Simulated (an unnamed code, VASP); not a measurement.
# TaCd3: VASP beside the unnamed code, part 2 of 2

One calculation is typed for both programs; each brings its own data sets. How far apart do they land? The cell is generated by rule, not measured, and may not be a known phase. The cell is taken from a series of runs on this material, whose earlier steps may have relaxed, scaled, displaced or heated it; both programs get it as it stands.

VASP 6.6.1 and the unnamed code.

So far: Starting point; the unnamed code: relaxation of cell and atoms, r2SCAN, pair 1.

## 3. VASP: relaxation of cell and atoms, r2SCAN, pair 1

Level of this step: r2SCAN; plane waves and PAW (Ta_pv, Cd); invented cell (VASP).

The same cell, functional, mesh and smearing now go to VASP, with its own data sets.

Lines of VASP's logs that name or quote its potential files are left out.

INCAR

```
SYSTEM = TaCd3
PREC = Accurate
ENCUT = 550
EDIFF = 1E-07
NELM = 120
ISMEAR = 0
SIGMA = 0.1
LREAL = .FALSE.
ALGO = Normal
METAGGA = R2SCAN
LASPH = .TRUE.
NBANDS = 29
LORBIT = 11
LWAVE = .FALSE.
LCHARG = .FALSE.
ISIF = 3
IBRION = 2
NSW = 80
EDIFFG = -0.005
GGA_COMPAT = .FALSE.
NELMIN = 4
LMIXTAU = .TRUE.
KPAR = 2
```

POSCAR

```
TaCd3
1.0
    4.2566400000      0.0000000000      0.0000000000
    0.0000000000      4.2566400000      0.0000000000
    0.0000000000      0.0000000000      4.2566400000
Ta Cd
1 3
Direct
    0.0000000000      0.0000000000      0.0000000000
    0.0000000000      0.5000000000      0.5000000000
    0.5000000000      0.0000000000      0.5000000000
    0.5000000000      0.5000000000      0.0000000000
```

KPOINTS

```
Automatic mesh
0
Gamma
8 8 8
0 0 0
```

The projector-augmented-wave data sets are Ta_pv and Cd (PBE family, release 64).

On the command line:

```console
$ mpirun -np 2 vasp_std
```

Numbers of over 12 decimals in the logs are rounded to 6 here.

The program printed:

```text
[banner, memory and clock lines left out]
running    2 mpi-ranks, on    1 nodes
 distrk:  each k-point on    1 cores,    2 groups
 distr:  one band on    1 cores,    1 groups

 POSCAR found type information on POSCAR TaCd
 POSCAR found :  2 types and       4 ions
|                                                                             |
|               ----> ADVICE to this user running VASP <----                  |
|                                                                             |
|     You enforced a specific xc type in the INCAR file but a different       |
|     [... a line on the potential file left out ...]
|     I HOPE YOU KNOW WHAT YOU ARE DOING!                                     |
|                                                                             |

 LDA part: xc-table for (None), standard interpolation
 POSCAR, INCAR and KPOINTS ok, starting setup
 FFT: planning ... GRIDC
 FFT: planning ... GRID_SOFT
 FFT: planning ... GRID
 WAVECAR not read
 entering main loop
       N       E                     dE             d eps       ncg     rms          rms(c)
DAV:   1     0.333553108683E+03    0.33355E+03   -0.26588E+04  2030   0.178E+03
DAV:   2    -0.105834258576E+03   -0.43939E+03   -0.42813E+03  2135   0.486E+02
DAV:   3    -0.121786391602E+03   -0.15952E+02   -0.15640E+02  2410   0.994E+01
DAV:   4    -0.121954413331E+03   -0.16802E+00   -0.16723E+00  2185   0.805E+00
DAV:   5    -0.121956031407E+03   -0.16181E-02   -0.16177E-02  2256   0.730E-01    0.128E+01
DAV:   6    -0.109131145957E+03    0.12825E+02   -0.10472E+01  2080   0.354E+01    0.101E+01
DAV:   7    -0.107058730910E+03    0.20724E+01   -0.74399E-01  2353   0.750E+00    0.426E+00
DAV:   8    -0.107918203751E+03   -0.85947E+00   -0.90886E-01  2267   0.621E+00    0.358E+00
DAV:   9    -0.107651303177E+03    0.26690E+00   -0.19079E-01  2142   0.394E+00    0.134E+00
DAV:  10    -0.107748984868E+03   -0.97682E-01   -0.60768E-02  2287   0.158E+00    0.481E-01
DAV:  11    -0.107745396215E+03    0.35887E-02   -0.64967E-02  2206   0.184E+00    0.269E-01
DAV:  12    -0.107769002949E+03   -0.23607E-01   -0.19550E-02  2053   0.107E+00    0.176E-01
DAV:  13    -0.107771769419E+03   -0.27665E-02   -0.10465E-03  2188   0.206E-01    0.127E-01
DAV:  14    -0.107771989875E+03   -0.22046E-03   -0.34464E-04  2312   0.148E-01    0.469E-02
DAV:  15    -0.107771856120E+03    0.13376E-03   -0.33450E-04  2265   0.136E-01    0.205E-02
DAV:  16    -0.107771972423E+03   -0.11630E-03   -0.83669E-05  2050   0.762E-02    0.102E-02
DAV:  17    -0.107771973694E+03   -0.12715E-05   -0.97912E-06  2215   0.260E-02    0.482E-03
DAV:  18    -0.107771972234E+03    0.14603E-05   -0.14767E-06  2244   0.107E-02    0.634E-03
DAV:  19    -0.107771971360E+03    0.87398E-06   -0.49176E-07  1831   0.550E-03    0.428E-03
DAV:  20    -0.107771974135E+03   -0.27753E-05   -0.23783E-06  2329   0.104E-02    0.102E-03
DAV:  21    -0.107771974100E+03    0.35192E-07   -0.10451E-07  1388   0.227E-03
   1 F= -.10777197E+03 E0= -.10776774E+03  d E =-.107772E+03
 curvature:   0.00 expect dE= 0.000E+00 dE for cont linesearch  0.000E+00
 trial: gam= 0.00000 g(F)=  0.000E+00 g(S)=  0.495E-02 ort = 0.000E+00 (trialstep = 0.100E+01)
 search vector abs. value=  0.495E-02
 bond charge predicted
       N       E                     dE             d eps       ncg     rms          rms(c)
DAV:   1    -0.107864469178E+03   -0.92495E-01   -0.20768E+00  2075   0.149E+01    0.229E+00
DAV:   2    -0.107777285911E+03    0.87183E-01   -0.23344E-01  2141   0.509E+00    0.718E-01
DAV:   3    -0.107772363167E+03    0.49227E-02   -0.17229E-02  2105   0.123E+00    0.630E-01
DAV:   4    -0.107766244068E+03    0.61191E-02   -0.13182E-02  2138   0.809E-01    0.117E-01
DAV:   5    -0.107770847623E+03   -0.46036E-02   -0.91372E-03  2095   0.716E-01    0.550E-02
DAV:   6    -0.107771512008E+03   -0.66438E-03   -0.26296E-03  2065   0.373E-01    0.421E-02
DAV:   7    -0.107771987013E+03   -0.47501E-03   -0.22389E-04  2040   0.110E-01    0.174E-02
DAV:   8    -0.107771994185E+03   -0.71726E-05   -0.17278E-05  2176   0.268E-02    0.656E-03
DAV:   9    -0.107772006276E+03   -0.12091E-04   -0.77867E-06  2070   0.245E-02    0.326E-03
DAV:  10    -0.107772006867E+03   -0.59033E-06   -0.90888E-07  2103   0.850E-03    0.170E-03
DAV:  11    -0.107772007409E+03   -0.54248E-06   -0.29146E-07  1655   0.385E-03    0.530E-04
DAV:  12    -0.107772007771E+03   -0.36188E-06   -0.26529E-07  1585   0.408E-03    0.527E-04
DAV:  13    -0.107772007768E+03    0.35916E-08   -0.18996E-08  1025   0.104E-03
   2 F= -.10777201E+03 E0= -.10776774E+03  d E =-.336677E-04
 trial-energy change:   -0.000034  1 .order   -0.000123   -0.004951    0.004705
 step:   0.4989(harm=  0.5127)  dis= 0.00000  next Energy=  -107.773198 (dE=-0.122E-02)
 bond charge predicted
       N       E                     dE             d eps       ncg     rms          rms(c)
DAV:   1    -0.107796536164E+03   -0.24528E-01   -0.51896E-01  2075   0.740E+00    0.111E+00
DAV:   2    -0.107774348656E+03    0.22188E-01   -0.60631E-02  2115   0.264E+00    0.342E-01
DAV:   3    -0.107773182702E+03    0.11660E-02   -0.43406E-03  2148   0.603E-01    0.290E-01
DAV:   4    -0.107771353765E+03    0.18289E-02   -0.38488E-03  2120   0.439E-01    0.471E-02
DAV:   5    -0.107772777201E+03   -0.14234E-02   -0.30578E-03  2090   0.415E-01    0.299E-02
DAV:   6    -0.107773188842E+03   -0.41164E-03   -0.43456E-04  2065   0.153E-01    0.166E-02
DAV:   7    -0.107773195013E+03   -0.61709E-05   -0.79344E-06  2250   0.166E-02    0.807E-03
DAV:   8    -0.107773192517E+03    0.24964E-05   -0.30658E-06  2204   0.124E-02    0.303E-03
DAV:   9    -0.107773194504E+03   -0.19871E-05   -0.16469E-06  2055   0.115E-02    0.981E-04
DAV:  10    -0.107773194538E+03   -0.34646E-07   -0.21662E-07  1516   0.426E-03
   3 F= -.10777319E+03 E0= -.10776894E+03  d E =-.122044E-02
 curvature:  -0.26 expect dE=-0.491E-06 dE for cont linesearch -0.491E-06
 trial: gam=-0.01929 g(F)=  0.141E-65 g(S)=  0.192E-05 ort = 0.974E-04 (trialstep = 0.900E+00)
 search vector abs. value=  0.843E-09
 reached required accuracy - stopping structural energy minimisation
```

Hardware: 2 MPI ranks of Intel Xeon Platinum 8488C (Sapphire Rapids), shared host.

OUTCAR, selected parts (step 3):

```text
ion  position               nearest neighbor table
   1  0.000  0.000  0.000-   2 3.01   3 3.01   4 3.01   2 3.01   3 3.01   2 3.01   4 3.01   2 3.01
                             3 3.01   4 3.01   3 3.01   4 3.01
   2  0.000  0.500  0.500-   1 3.01   3 3.01   4 3.01   1 3.01   4 3.01   1 3.01   3 3.01   1 3.01
                             3 3.01   4 3.01   4 3.01   3 3.01
   3  0.500  0.000  0.500-   1 3.01   2 3.01   4 3.01   1 3.01   4 3.01   2 3.01   4 3.01   4 3.01
                             1 3.01   2 3.01   1 3.01   2 3.01
   4  0.500  0.500  0.000-   1 3.01   2 3.01   3 3.01   2 3.01   3 3.01   1 3.01   3 3.01   3 3.01
                             1 3.01   2 3.01   2 3.01   1 3.01

  LATTYP: Found a simple cubic cell.
 ALAT       =     4.2566400000

 Subroutine GETGRP returns: Found 48 space group operations
 (whereof 48 operations were pure point group operations)

The static configuration has the point symmetry O_h .

 Found     35 irreducible k-points:

   k-points           NKPTS =     35   k-points in BZ     NKDIM =     35   number of bands    NBANDS=     29

   dimension x,y,z NGX =    36 NGY =   36 NGZ =   36
   dimension x,y,z NGXF=    72 NGYF=   72 NGZF=   72

   ENCUT  =  550.0 eV  40.42 Ry    6.36 a.u.   8.14  8.14  8.14*2*pi/ulx,y,z

   NELECT =      47.0000    total number of electrons

 k-points in reciprocal lattice and weights: Automatic mesh
   0.00000000  0.00000000  0.00000000       0.002
   0.12500000  0.00000000  0.00000000       0.012
   0.25000000  0.00000000  0.00000000       0.012
   0.37500000  0.00000000  0.00000000       0.012
   0.50000000  0.00000000  0.00000000       0.006
   0.12500000  0.12500000  0.00000000       0.023
   0.25000000  0.12500000  0.00000000       0.047
   0.37500000  0.12500000  0.00000000       0.047
   0.50000000  0.12500000  0.00000000       0.023
[...]
0.50000000  0.50000000  0.37500000       0.012
   0.50000000  0.50000000  0.50000000       0.002

 average (electrostatic) potential at core
       1 -45.2422       2 -43.6478       3 -43.6478       4 -43.6478

 E-fermi :   3.5849

 k-point     1 :       0.0000    0.0000    0.0000
  band No.  band energies     occupation
    ...
     20       2.6612      2.00000
     21       2.6613      2.00000
     22       3.5985      0.84748
     23       3.5985      0.84748
     24       3.5985      0.84748
     25       5.0996      0.00000
     26       5.0996      0.00000
     27       5.0996      0.00000
     28       8.3215      0.00000
     29      10.0769      0.00000

 k-point     2 :       0.1250    0.0000    0.0000
  band No.  band energies     occupation
    ...
     19      -4.3797      2.00000
     20       1.6815      2.00000
     21       2.6827      2.00000
     22       3.4159      1.98314
     23       3.4159      1.98314
     24       3.9771      0.00000
     25       5.0869      0.00000
     26       5.3813      0.00000
     27       5.3814      0.00000
     28       8.7350      0.00000
    ...

 k-point     3 :       0.2500    0.0000    0.0000
  band No.  band energies     occupation
    ...
     19      -4.3795      2.00000
     20       0.0724      2.00000
     21       2.7410      2.00000
     22       3.0639      2.00000
     23       3.0639      2.00000
     24       4.3687      0.00000
     25       5.0565      0.00000
     26       6.0732      0.00000
     27       6.0732      0.00000
     28       8.0927      0.00000
    ...

  Total        0.0072803      0.0072803      0.0072803     -0.0000000     -0.0000000      0.0000000
  in kB        0.1502315      0.1502315      0.1502315     -0.0000000     -0.0000000      0.0000000
  external PRESSURE =       0.1502315 kB  Pullay stress =       0.0000000 kB

  energy-cutoff  :      550.00
  volume of cell :       77.64
      direct lattice vectors                 reciprocal lattice vectors
     4.266113706  0.000000000 -0.000000000     0.234405379 -0.000000000 -0.000000000
     0.000000000  4.266113706  0.000000000    -0.000000000  0.234405379 -0.000000000
     0.000000000  0.000000000  4.266113706     0.000000000 -0.000000000  0.234405379

 POSITION                                       TOTAL-FORCE (eV/Angst)
 -----------------------------------------------------------------------------------
      0.00000      0.00000      0.00000        -0.000000     -0.000000      0.000000
      0.00000      2.13306      2.13306         0.000000      0.000000      0.000000
      2.13306      0.00000      2.13306        -0.000000      0.000000      0.000000
      2.13306      2.13306      0.00000        -0.000000     -0.000000      0.000000
 -----------------------------------------------------------------------------------
    total drift:                                0.000000      0.000000      0.000000

  FREE ENERGIE OF THE ION-ELECTRON SYSTEM (eV)
  ---------------------------------------------------
  free  energy   TOTEN  =      -107.7731945383 eV

  energy  without entropy=     -107.7646945298  energy(sigma->0) =     -107.76894453

 reached required accuracy - stopping structural energy minimisation

 total charge
# of ion       s       p       d       tot
------------------------------------------
    1        0.257   6.090   2.296   8.642
    2        0.535   0.428   9.468  10.431
    3        0.535   0.428   9.468  10.431
    4        0.535   0.428   9.468  10.431
--------------------------------------------------
tot          1.862   7.372  30.700  39.934

[... 3 further parts left out ...]
```

CONTCAR:

```
TaCd3
   1.00000000000000
     4.2661137055635079    0.0000000000000000   -0.0000000000000000
     0.0000000000000000    4.2661137055635079    0.0000000000000000
     0.0000000000000000    0.0000000000000000    4.2661137055635079
  Ta              Cd
     1     3
Direct
     0.0000000000000000    0.0000000000000000    0.0000000000000000
     0.0000000000000000    0.5000000000000000    0.5000000000000000
     0.5000000000000000    0.0000000000000000    0.5000000000000000
     0.5000000000000000    0.5000000000000000    0.0000000000000000
```

## 4. Differences

Known differences besides the potentials themselves: VASP keeps PBE cores, the unnamed code makes them for the functional; the data sets hold 73 valence electrons in the unnamed code (on its default PAW (the set named soft_2) files) and 47 in VASP; the cutoff is 500 eV in the unnamed code and 550 eV in VASP; the unnamed code adds a Pulay correction to the stress that steers its cell, VASP none. Total energies have different zeros and are not compared.

Both answers:

| quantity | unnamed code | VASP | difference |
| --- | --- | --- | --- |
| volume (Å³) | 77.20 | 77.64 | -0.57 % |
| edge a after relaxation, in the typed setting (Å) | 4.258 | 4.266 | -0.19 % |

## 5. The unnamed code: relaxation of cell and atoms, r2SCAN, pair 2

The relaxed volume is the usual yardstick between codes: in a stiff, nearly cubic crystal its relative difference is about their pressure difference at one cell divided by the bulk modulus.

The cell is taken from a series of runs on this material, whose earlier steps may have relaxed, scaled, displaced or heated it; both programs get it as it stands.

input.yaml

```yaml
crystal:
  lattice:
    - [4.2580480829, 0.0, 0.0]
    - [0.0, 4.2580480829, 0.0]
    - [0.0, 0.0, 4.2580480829]
  atoms:
    - { symbol: Ta, position: [0.0, 0.0, 0.0] }
    - { symbol: Cd, position: [0.0, 0.5, 0.5] }
    - { symbol: Cd, position: [0.5, 0.0, 0.5] }
    - { symbol: Cd, position: [0.5, 0.5, 0.0] }
kpoints:
  mp_grid: { grid: [8, 8, 8] }
hamiltonian:
  xc: r2scan
scf:
  occupations: { method: methfessel_paxton, width: 0.15 }
output:
  forces: true
  stress: true
  eigenvalues: true
relax:
  adjacent_minimum: "off"
  f_tol: 0.001
  max_steps: 60
  cell: { stress_tol: 0.01 }
```

On the command line:

```console
$ dft run input.yaml --threads 8 --pin off --max-ram 14336MiB --backend cpu --events-out ev --progress --plain --runs-dir out
```

The program printed:

```text
[...]
Crystal: 4 atoms, lattice volume = 77.203 Å³
Basis set: ecut = 500 eV, 1935 PW (Γ), exchange–correlation on 128×128×128 points (64 copies of the dense FFT grid, shifted against one another)
Bands: 44, of which v1, the nominal top of the filled ones, is band 37 counted from 1 (36 counted from 0)
Symmetry: 48 space group operations
[...]
k-points: 35 of 512
[...]
--- Relaxed structure (3 steps of the walk, 2 accepted, 1 SCFs on fresh bases) ---
[...]
cell:  # Å, volume = 77.1930 Å³
    - [4.257872, 0, 0.0]
    - [0, 4.257872, 0.0]
    - [0.0, 0.0, 4.257872]
  atoms:
    - { symbol: Ta, position: [0, 0, 0] }
    - { symbol: Cd, position: [0, 0.5, 0.5] }
    - { symbol: Cd, position: [0.5, 0, 0.5] }
    - { symbol: Cd, position: [0.5, 0.5, 0.0] }
[key lines of the parts left out:]
SCF converged after 7 iterations
Free energy (F): -34747.779200 eV
Fermi energy:    16.527254 eV
P = ⅓ Tr σ = 0.0002 GPa (0.002 kbar)
```

Elapsed: 8.2 s, on 8 threads of Arm Neoverse V1, shared host; peak memory 0.7 GiB.

## 6. VASP: relaxation of cell and atoms, r2SCAN, pair 2

The same cell, functional, mesh and smearing now go to VASP, with its own data sets.

INCAR: that of step 3 with these lines changed.

```diff
@@ -5,4 +5,4 @@
 NELM = 120
-ISMEAR = 0
-SIGMA = 0.1
+ISMEAR = 1
+SIGMA = 0.15
 LREAL = .FALSE.
```

POSCAR

```
TaCd3
1.0
    4.2580480000      0.0000000000      0.0000000000
    0.0000000000      4.2580480000      0.0000000000
    0.0000000000      0.0000000000      4.2580480000
Ta Cd
1 3
Direct
    0.0000000000      0.0000000000      0.0000000000
    0.0000000000      0.5000000000      0.5000000000
    0.5000000000      0.0000000000      0.5000000000
    0.5000000000      0.5000000000      0.0000000000
```

KPOINTS is that of step 3.

On the command line:

```console
$ mpirun -np 2 vasp_std
```

The program printed:

```text
[banner, memory and clock lines left out]
running    2 mpi-ranks, on    1 nodes
[...]
[... a notice as in an earlier step ...]

 LDA part: xc-table for (None), standard interpolation
 POSCAR, INCAR and KPOINTS ok, starting setup
[...]
entering main loop
       N       E                     dE             d eps       ncg     rms          rms(c)
DAV:   1     0.329036702722E+03    0.32904E+03   -0.26500E+04  2030   0.177E+03
DAV:   2    -0.106622877502E+03   -0.43566E+03   -0.42270E+03  2150   0.482E+02
DAV:   3    -0.121799765492E+03   -0.15177E+02   -0.14857E+02  2408   0.976E+01
DAV:   4    -0.121954120422E+03   -0.15435E+00   -0.15365E+00  2155   0.789E+00
[...]
DAV:  19    -0.107768732428E+03    0.82700E-06   -0.27210E-07  1595   0.412E-03    0.503E-03
DAV:  20    -0.107768734714E+03   -0.22856E-05   -0.22643E-06  2337   0.919E-03    0.117E-03
DAV:  21    -0.107768734655E+03    0.58332E-07   -0.13256E-07  1380   0.282E-03
   1 F= -.10776873E+03 E0= -.10776829E+03  d E =-.107769E+03
[...]
DAV:  12    -0.107768752704E+03   -0.28551E-06   -0.19174E-07  1562   0.346E-03    0.429E-04
DAV:  13    -0.107768752695E+03    0.95388E-08   -0.12260E-08  1025   0.825E-04
   2 F= -.10776875E+03 E0= -.10776835E+03  d E =-.180393E-04
 trial-energy change:   -0.000018  1 .order   -0.000084   -0.003431    0.003263
 step:   0.4978(harm=  0.5125)  dis= 0.00000  next Energy=  -107.769580 (dE=-0.846E-03)
[...]
N       E                     dE             d eps       ncg     rms          rms(c)
DAV:   1    -0.107785819332E+03   -0.17067E-01   -0.36158E-01  2075   0.618E+00    0.925E-01
DAV:   2    -0.107770377409E+03    0.15442E-01   -0.42124E-02  2115   0.220E+00    0.287E-01
DAV:   3    -0.107769565155E+03    0.81225E-03   -0.30237E-03  2148   0.504E-01    0.243E-01
DAV:   4    -0.107768287442E+03    0.12777E-02   -0.26985E-03  2120   0.368E-01    0.391E-02
[...]
DAV:   8    -0.107769577686E+03    0.17385E-05   -0.19268E-06  2230   0.965E-03    0.256E-03
DAV:   9    -0.107769579090E+03   -0.14045E-05   -0.11992E-06  2050   0.989E-03    0.803E-04
DAV:  10    -0.107769579110E+03   -0.19701E-07   -0.14016E-07  1396   0.349E-03
   3 F= -.10776958E+03 E0= -.10776915E+03  d E =-.844455E-03
[...]
reached required accuracy - stopping structural energy minimisation
```

From OUTCAR (step 6):

```text
  Total        0.0071363      0.0071363      0.0071363     -0.0000000      0.0000000     -0.0000000
  in kB        0.1472801      0.1472801      0.1472801     -0.0000000      0.0000000     -0.0000000
  external PRESSURE =       0.1472801 kB  Pullay stress =       0.0000000 kB

 POSITION                                       TOTAL-FORCE (eV/Angst)
 -----------------------------------------------------------------------------------
      0.00000      0.00000      0.00000        -0.000000     -0.000000      0.000000
      0.00000      2.13296      2.13296         0.000000      0.000000      0.000000
      2.13296      0.00000      2.13296         0.000000      0.000000      0.000000
      2.13296      2.13296      0.00000        -0.000000     -0.000000      0.000000
 -----------------------------------------------------------------------------------
    total drift:                                0.000000      0.000000      0.000000

  FREE ENERGIE OF THE ION-ELECTRON SYSTEM (eV)
  ---------------------------------------------------
  free  energy   TOTEN  =      -107.7695791100 eV

  energy  without entropy=     -107.7683047000  energy(sigma->0) =     -107.76915431

[... 2 parts as in an earlier step ...]

[... 2 further parts left out ...]
[key lines of the parts left out:]
E-fermi :   3.5794
```

## 7. Comparison

What differs besides the data sets and the points named for the pairs above, as far as they apply: the data sets hold 73 valence electrons in the unnamed code (on its default PAW (the set named soft_2) files) and 47 in VASP. Total energies have different zeros and are not compared.

Compared:

| quantity | unnamed code | VASP | difference |
| --- | --- | --- | --- |
| volume (Å³) | 77.19 | 77.63 | -0.56 % |
| edge a after relaxation, in the typed setting (Å) | 4.258 | 4.266 | -0.19 % |

## 8. Summary of results

* difference in volume (relaxation of cell and atoms, r2SCAN, pair 1): -0.57 %
* difference in volume (relaxation of cell and atoms, r2SCAN, pair 2): -0.56 %

**Reading.** The difference in volume is -0.57 % (relaxation of cell and atoms, r2SCAN, pair 1), within the 1.2 % picked in this series as the mark of a large difference, as far as the stopping tolerances let one tell. The data sets hold unlike numbers of valence electrons (73 in the unnamed code and 47 in VASP), so part of the differences may come from the potentials. How closely two codes agree says nothing of how well the functional describes the real material.

[Lines on the potential files, build, host, timing and source positions are cut from VASP's logs without a mark.]

[Logs are printed without paths, hosts, clocks, repeated set-up lines and the standing remarks that a program may print on its own settings, such as how far it seeks lower states.]

[Hosts, paths, dates, database ids (printed as entryN), source tags and the programs' standing remarks are cut or masked in the printed files.]

[VASP runs that did not converge can be left out without a line of their own.]
